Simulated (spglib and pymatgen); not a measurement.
Nd$_{3}$SbO$_{7}$: orthorhombic, a = 10.9294 Å, b = 7.5434 Å, c = 7.6628 Å, α = 90.00°, β = 90.00°, γ = 90.00°.

Give the spacings of the planes (3 -1 2) and (1 2 -1) and the angle between them.

d(3 -1 2) = 2.492 Å, d(1 2 -1) = 3.233 Å, angle between normals 110.8°; both lie in the zone [-3 5 7].

Compute d for (-1 -2 3) and (2 -1 1) and their interplanar angle.

d(-1 -2 3) = 2.076 Å, d(2 -1 1) = 3.832 Å, angle between normals 56.4°; both lie in the zone [175].

Give the spacings of the planes (1 0 -1) and (-2 2 3) and the angle between them.

d(1 0 -1) = 6.274 Å, d(-2 2 3) = 1.972 Å, angle between normals 147.1°; both lie in the zone [2 -1 2].

The structure is the DFT-relaxed one (GGA, GGA+U or r2SCAN) of Materials Project entry mp-754269. By spglib and pymatgen, symprec 0.01 Å.
